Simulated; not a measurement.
System: interstitial H in amorphous Si30O12N32 (a melt-quenched model of 74 atoms) (charge state -1). The step: several atoms move together, H the farthest; the atom moves 3.73 Å along (-0.04, -0.37, -0.13) of the unit cell; the moving atom starts with neighbours N at 1.04 Å and ends with N at 1.02; O at 1.96 Å. DFT values are from the program (plane-wave PAW, 420 eV unless said) in a cell of 74 host sites, spin-restricted, static, with no finite-size correction. The charge state is imposed; whether it is stable for some Fermi level was not computed. Sites that were not tried may lie lower. For the PBE band: the saddle point's order was not checked.

```csv
Level,Forward barrier (eV),Cost of the band or of the saddle's single point
"PBE, the Γ point alone, band relaxed",2.41,about 50 core-minutes (a rough figure)
"PBE, a 2×2×2 k-point mesh shifted by half a step, same geometries",2.43,roughly 3 core-minutes
"r2SCAN at 500 eV, the Γ point alone, same geometries",…,around 90 core-seconds (rough)
```

### Question
Fill in the missing entries.

### Answer

- r2SCAN at 500 eV, the Γ point alone, same geometries, Forward barrier (eV): 2.49

The program is an electronic-structure code.
